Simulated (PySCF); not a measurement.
Gas-phase reaction: 2 Si₂H₆ ⇌ Si + 3 SiH₄

Method: PySCF energies plus ideal-gas RRHO corrections (1 bar). † marks an energy on the PBE0/def2-TZVP geometry and frequencies; other levels use their own. CCSD(T) freezes the core. 6-31G* has spherical d functions here. Open shells (unrestricted): Si (multiplicity 3, electronic degeneracy 9); the rest are closed-shell singlets. Spin-orbit splitting is ignored; it lowers the true energy and changes the entropy of Si. B3LYP is the form with VWN-RPA correlation. CCSD(T) isn't extrapolated to the basis-set limit; its ΔH°(298 K) is 345.5 kJ in def2-SVP and 378.5 kJ in def2-TZVPP. The harmonic model lacks anharmonicity and excited electronic states, which grow with temperature; levels with a mode under 35 cm⁻¹ are left out. Internal rotation in Si₂H₆ is treated as a harmonic vibration of one conformer, which makes the entropy rough.

ΔH° and ΔS° at 298 K: B3LYP/6-31G* 369 kJ, 236 J/K; B3LYP/def2-TZVP† 373 kJ, 235 J/K; CCSD(T)/def2-SVP† 346 kJ, 235 J/K; CCSD(T)/def2-TZVPP† 378 kJ, 235 J/K.

With the heat capacities included, give log10 K (1 bar) at 500, 600, 1000, 1400, 1800 K from B3LYP/6-31G*, B3LYP/def2-TZVP†, CCSD(T)/def2-SVP†, CCSD(T)/def2-TZVPP†.


| T (K) | B3LYP/6-31G* | B3LYP/def2-TZVP† | CCSD(T)/def2-SVP† | CCSD(T)/def2-TZVPP† |
|---|---|---|---|---|
| 500 | -26.4 | -26.8 | -23.9 | -27.4 |
| 600 | -20.0 | -20.4 | -18.0 | -20.9 |
| 1000 | -7.4 | -7.7 | -6.3 | -8.0 |
| 1400 | -2.2 | -2.4 | -1.4 | -2.6 |
| 1800 | 0.6 | 0.5 | 1.3 | 0.3 |
